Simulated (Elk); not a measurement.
## KScS2 (R-3m): refractive index against wavelength

The refractive index of KScS2 (R-3m) along x below the direct gap (2.48 eV on the mesh) is read from one computed spectrum, n = √(Re ε). x, y and z are the Cartesian axes of the input cell.

It takes space group R-3m (No. 166, trigonal). The conventional cell has a = 3.811 Å, b = 3.811 Å, c = 21.719 Å, α = 90.00°, β = 90.00°, γ = 120.00°. Sc on site b has 6 S at 2.61 Å as nearest neighbours. Around K on site a lie 6 S at 3.13 Å. S on site c has 3 Sc at 2.61 Å as nearest neighbours.

Method: Elk 11.2.3 (patched build), PBE, independent particles, k-mesh 10×10×10, Lorentzian half width 0.15 eV.

Launch of the response step: `OMP_NUM_THREADS=4 elk`. The run took 63 s, its band step included, on 4 threads of Arm Neoverse V2 (shared host).

```tsv
wavelength (nm)	photon energy E (eV)	n
3000	0.413	2.5713
2000	0.620	2.5850
1550	0.800	2.6020
1310	0.946	2.6197
1064	1.165	2.6538
850	1.459	2.7179
700	1.771	?
```

In the single-oscillator model n² − 1 = E₀E_d/(E₀² − E²), so 1/(n² − 1) = E₀/E_d − E²/(E₀E_d) is linear in E².

Working, on the rows shown:

| x = E² (eV²) | y = 1/(n² − 1) |
| --- | --- |
| 0.170801 | 0.178203 |
| 0.384302 | 0.175987 |
| 0.639837 | 0.173298 |
| 0.895757 | 0.170566 |
| 1.35784 | 0.16549 |
| 2.12762 | 0.156569 |

Means: x̄ = 0.92936, ȳ = 0.17002. Σ(x − x̄)(y − ȳ) = -0.02849, Σ(x − x̄)² = 2.577. Slope = -0.02849 / 2.577 = -0.01105; intercept = ȳ − slope · x̄ = 0.18029. Turned back into n, the line misses the rows shown by at most 0.0015.

**Question.** Predict the last column of the withheld row from the fit.

**Answer.** At x = 3.1372 the line gives y = 0.14561, that is 2.8049. The run gave 2.8200, so the extrapolation is off by 0.015, 6 % of the range in the table. Beyond its data the fit drifts from the curve.

Refitted with all rows, the slope is -0.01155 and the intercept 0.18066. These give E₀ = √(intercept/−slope) = 3.95 eV and E_d = E₀/intercept = 21.9 eV; E₀ is 1.6 times the direct gap. The electronic limit at long wavelengths, without lattice vibrations, is n = √(1 + 1/intercept) = 2.556. Excitons are left out and so are local fields; PBE gaps are as a rule too small. The values come from a sum over the points of one k-mesh and carry its error, which grows as the direct gap shrinks.

[Logs are printed without paths, hosts, clocks, repeated set-up lines and the standing remarks that a program may print on its own settings, such as how far it seeks lower states.]
